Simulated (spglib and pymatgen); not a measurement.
**K$_{3}$AlSe$_{3}$ in P2₁/c**

Space group P2₁/c (No. 14); a = 8.107 Å, b = 13.102 Å, c = 10.466 Å, α = γ = 90.00°, β = 127.59°

```tsv
atom	site	symmetry	x	y	z
K	4e	1	0.8489	0.3123	0.0736
K	4e	1	0.3222	0.3980	0.1022
K	4e	1	0.3776	0.1193	0.0296
Al	4e	1	0.0571	0.0624	0.1583
Se	4e	1	0.1711	0.8976	0.1305
Se	4e	1	0.3265	0.1858	0.3023
Se	4e	1	0.1297	0.5477	0.2371
```

Task: Decompose the zone-centre vibrations into irreducible representations and say which are IR or Raman active.

Result: Point group 2/m, 28 atoms in the primitive cell, 84 modes. Γ = 21Ag + 21Bg + 21Au + 21Bu. Acoustic: Au + 2Bu. IR active: 20Au + 19Bu. Raman active: 21Ag + 21Bg. Silent: none. (Labels as in phonopy's character tables, standard setting.)

Coordinates from mp-18217 of the Materials Project (computed, not measured). Worked out with spglib and pymatgen to 0.01 Å.
